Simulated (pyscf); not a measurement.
Structures and frequencies: ωB97X-D3(BJ)/def2-SVP in PySCF.

SMILES: [GeH3][GeH2][GeH3]
```xyz
11

Ge    -1.4510    -1.2347    -0.4225
Ge     0.2199    -0.2845    -1.8649
Ge     0.7803     1.9177    -1.0831
H     -0.9107    -1.3118     1.0149
H     -1.8513    -2.6476    -0.8757
H     -2.7033    -0.3426    -0.4233
H      1.4751    -1.1738    -1.8684
H     -0.3148    -0.2080    -3.3053
H     -0.4774     2.8022    -1.0820
H      1.3172     1.8353     0.3553
H      1.8470     2.5778    -1.9709
```
Charge 0, spin multiplicity 1.

Q: What is the homolytic dissociation enthalpy (298 K, ωB97M-D3(BJ)/def2-TZVP) of the Ge–Ge bond of H₃Ge–GeH₂–GeH₃, to GeH₃• + •H₂Ge–GeH₃?

A: Ge–Ge to GeH₃• + •H₂Ge–GeH₃: 2.88 eV. The 7 functionals that were run give +2.65 (M06-2X) to +3.26 eV (ωB97X-D3(BJ)). Other isomers of •H₂Ge–GeH₃ were not searched in full and may lie lower. Elements up to Kr have no core potential and no relativistic terms here.
